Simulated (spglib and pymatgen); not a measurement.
## SmCoP: one structure

An unreduced description of a crystal follows.

```
CELL_PARAMETERS angstrom
      0.67674    -1.24855    -9.20658
      0.87859    -4.78252    -2.57556
     -2.95241    -1.56482     7.77647
ATOMIC_POSITIONS crystal
  Co 0.40154 0.13513 0.38013
  Co 0.40154 0.63513 0.38013
  P  0.06481 0.97186 0.88013
  P  0.73827 0.79840 0.88013
  Sm 0.60280 0.43387 0.88013
  Sm 0.20028 0.33639 0.88013
```

Problem. Determine the space group and list the independent atoms.

Solution. Tetragonal, point group 4/mmm, Pearson symbol tP6; the primitive cell holds 6 atoms. Sites, in one of the equivalent choices of origin:

Space group P4/nmm, origin choice 1 (No. 129); a = 3.8909 Å, b = 3.8909 Å, c = 7.5167 Å, α = 90.00°, β = 90.00°, γ = 90.00°

```
atom  site  symmetry       x       y       z
----  ----  --------  ------  ------  ------
Sm      2c       4mm  0.0000  0.5000  0.2987
Co      2a      -4m2  0.0000  0.0000  0.0000
P       2c       4mm  0.5000  0.0000  0.1633
```

Structure: Materials Project mp-1019099, relaxed with DFT. Analysis: spglib and pymatgen, 0.01 Å.
